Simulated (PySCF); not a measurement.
Gas-phase reaction: WO2(OH)2 + 3 F2 = WF5OH + HF + O3

Energies from PySCF (xtb for GFN2), thermal terms from the rigid-rotor harmonic-oscillator model, ideal gas at 1 bar. † marks an energy on the PBE0/def2-TZVP geometry and frequencies; other levels use their own. MP2 freezes the core. All species are closed-shell singlets. W: scalar-relativistic def2 core potential, no spin-orbit coupling. No R ln 2 is added for the mirror-image form of WO2(OH)2. WF5OH: computed as isolated molecules; such fragments, hydroxides, amides, oligomers or adducts are transient or little studied in the gas. MP2 isn't extrapolated to the basis-set limit; its ΔH°(298 K) is -939.2 kJ in def2-SVP and -940.6 kJ in def2-TZVPP. The harmonic model lacks anharmonicity and excited electronic states, which grow with temperature; levels with a mode under 35 cm⁻¹ are left out. Strong static correlation: O3. Soft modes under 120 cm⁻¹ make the harmonic entropy rough for WF5OH. Warning, point group unlike the PBE0 one: WF5OH, WO2(OH)2 (GFN2-xTB).

```tsv
level	ΔE electronic, kJ	ΔH°(298 K), kJ	ΔS°(298 K), J/K	ΔG°(2500 K), kJ
BLYP/def2-TZVP†	-915	-912	-136	-599
GFN2-xTB	-1382	-1373	-155	-1002
HF/def2-TZVP†	-902	-899	-136	-586
M06-2X/def2-TZVP†	-910	-907	-136	-594
MP2/def2-SVP†	-943	-939	-136	-626
PBE/def2-TZVP†	-940	-937	-136	-624
PBE0/def2-QZVP†	-949	-946	-136	-633
PBE0/def2-SVP†	-955	-952	-136	-639
LDA/def2-TZVP†	-1045	-1042	-136	-729
```
ΔH° is lowest at GFN2-xTB and highest at HF/def2-TZVP†. No reference value is set beside these.
